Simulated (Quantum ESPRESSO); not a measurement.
Field gradients of Rb₂LiAsF₆ from PBE PAW (JTH datasets; density from pw.x of a modified build of Quantum ESPRESSO, gradients reconstructed from it by a script), 22.5 Ha, k-mesh 5×5×5 through Γ:

```
LiRb2AsF6
1.0
    0.00000     4.26269     4.26269
    4.26269     0.00000     4.26269
    4.26269     4.26269     0.00000
Rb Li As F
2 1 1 6
Cartesian
  2.13135   2.13135   2.13135
  6.39404   6.39404   6.39404
  4.26269   4.26270   4.26269
  0.00000   0.00000   0.00000
  4.26269   4.26270   2.08778
  4.26269   4.26270   6.43761
  2.08778   4.26270   4.26270
  6.43761   4.26270   4.26270
  4.26269   2.08778   4.26270
  4.26269   6.43761   4.26270
```
The cell comes from the Materials Project (a computed structure). It is Rb2LiAsF6 in Fm-3m; whether this form has been observed was not checked. Stability against distortions was not tested.

Vzz is the sum of three terms, each taken along its main axis: the smooth valence density, the ions (nucleus and frozen core) with the augmentation charges of all other spheres, and the all-electron minus smooth density in the atom's own sphere. The split hangs on the datasets.  Cores are frozen. Against all-electron runs on small test molecules, this scheme's |Vzz| missed by −6 to +4 % (−29 % in KF) on F.

| site | smooth valence density | ions and other spheres | own sphere | Vzz (a.u.) |
|---|---|---|---|---|
| F (atoms 5, 6, 7, 8, 9, 10) | -0.004 | 0.164 | (withheld) | (withheld) |

**Question.** Fill in the missing entries.

**Answer.** 
- F (atoms 5, 6, 7, 8, 9, 10), own sphere: 0.738
- F (atoms 5, 6, 7, 8, 9, 10), Vzz (a.u.): 0.899
